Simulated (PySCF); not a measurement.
Gas-phase reaction: 3 Ga(CH3)3.NH3 + 3 C3H4 (allene) = 3 Ga(CH3)2NH2 + 4 C3H6 (propylene)

Method: PySCF energies plus ideal-gas RRHO corrections (1 bar). † marks an energy on the PBE0/def2-TZVP geometry and frequencies. MP2 and CCSD(T) freeze the core. All species are closed-shell singlets. B3LYP is the form with VWN-RPA correlation. Ga: all electrons, no relativistic terms. Adducts (Ga(CH3)3.NH3) have no counterpoise correction, and HF, PBE, BLYP, B3LYP and PBE0 lack dispersion. Ga(CH3)2NH2: computed as isolated molecules; such fragments, hydroxides, amides, oligomers or adducts are transient or little studied in the gas. MP2 isn't extrapolated to the basis-set limit. CCSD(T) isn't extrapolated to the basis-set limit.

B3LYP/def2-TZVP† gives ΔH°(298 K) = -277 kJ.

Task: What do CCSD(T)/def2-SVP†, MP2/def2-SVP†, PBE/def2-TZVP† give?

Result: CCSD(T)/def2-SVP†: -265 kJ; MP2/def2-SVP†: -280 kJ; PBE/def2-TZVP†: -258 kJ. For scale, ΔH°(298 K) is -277 kJ at this level, -251 kJ at ωB97M-V/def2-TZVP†, and runs from -325 to -245 kJ over the 17 levels computed.
